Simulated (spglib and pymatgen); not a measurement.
**RbGaH$_{4}$: one structure**

This cell was written in a non-standard basis with a shifted origin.

```
CELL_PARAMETERS angstrom
      0.43007    -1.44238    -9.60059
     -6.75980     3.81703    -0.87628
      2.52675     6.53359     8.96815
ATOMIC_POSITIONS crystal
  Ga 0.22634 0.64290 0.30829
  Ga 0.10206 0.14290 0.80829
  Ga 0.72634 0.52920 0.30829
  Ga 0.60206 0.02920 0.80829
  H  0.57573 0.45017 0.30829
  H  0.75267 0.95017 0.80829
  H  0.30102 0.02352 0.02695
  H  0.25267 0.22193 0.80829
  H  0.07573 0.72193 0.30829
  H  0.86370 0.02352 0.58963
  H  0.80102 0.14858 0.02695
  H  0.46470 0.52352 0.52695
  H  0.34379 0.78545 0.30829
  H  0.98461 0.28545 0.80829
  H  0.36370 0.14858 0.58963
  H  0.84379 0.38665 0.30829
  H  0.52738 0.64858 0.08963
  H  0.02738 0.52352 0.08963
  H  0.96470 0.64858 0.52695
  H  0.48461 0.88665 0.80829
  Rb 0.34674 0.17353 0.30829
  Rb 0.48166 0.49857 0.80829
  Rb 0.98166 0.67353 0.80829
  Rb 0.84674 0.99857 0.30829
```

Q: Determine the space group and list the independent atoms.

A: Orthorhombic, point group mmm, Pearson symbol oP24; the primitive cell holds 24 atoms. Sites, in one of the equivalent choices of origin:

Space group Pnma (No. 62); a = 9.718 Å, b = 5.921 Å, c = 7.812 Å, α = β = γ = 90.00°

```csv
atom,site,symmetry,x,y,z
Rb,4c,.m.,0.1825,0.2500,0.1625
Ga,4c,.m.,0.0621,0.2500,0.6932
H,4c,.m.,0.0885,0.7500,0.3859
H,4c,.m.,0.1796,0.2500,0.5506
H,8d,1,0.0818,0.0313,0.8125
```

Structure: Materials Project mp-1191353, relaxed with DFT. Analysis: spglib and pymatgen, 0.01 Å.
